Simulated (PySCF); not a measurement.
Gas-phase reaction: 3 GeF4 + H + GeH3 → 4 GeHF3

Energies from PySCF, thermal terms from the rigid-rotor harmonic-oscillator model, ideal gas at 1 bar. † marks an energy on the PBE0/def2-TZVP geometry and frequencies; other levels use their own. CCSD(T) freezes the core. 6-31G* has spherical d functions here. Open shells (unrestricted): H (multiplicity 2), GeH3 (multiplicity 2); the rest are closed-shell singlets. B3LYP is the form with VWN-RPA correlation. Ge: all electrons, no relativistic terms. GeH3, GeHF3: computed as isolated molecules; such fragments, hydroxides, amides, oligomers or adducts are transient or little studied in the gas. CCSD(T) isn't extrapolated to the basis-set limit; its ΔH°(298 K) is -384.5 kJ in def2-SVP and -397.6 kJ in def2-TZVPP. The harmonic model lacks anharmonicity and excited electronic states, which grow with temperature; levels with a mode under 35 cm⁻¹ are left out.

ΔH° and ΔS° at 298 K: B3LYP/6-31G* -404 kJ, -76 J/K; B3LYP/def2-TZVP† -419 kJ, -75 J/K; CCSD(T)/def2-SVP† -384 kJ, -75 J/K.

Problem. With the heat capacities included, give log10 K (1 bar) at 500, 600, 1200, 1400, 1600 K from B3LYP/6-31G*, B3LYP/def2-TZVP†, CCSD(T)/def2-SVP†.

Solution. 
```
T (K)  B3LYP/6-31G*  B3LYP/def2-TZVP†  CCSD(T)/def2-SVP†
-----  ------------  ----------------  -----------------
500            38.1              39.7               36.1
600            31.0              32.4               29.4
1200           13.1              13.9               12.4
1400           10.6              11.2               10.0
1600            8.7               9.3                8.1
```
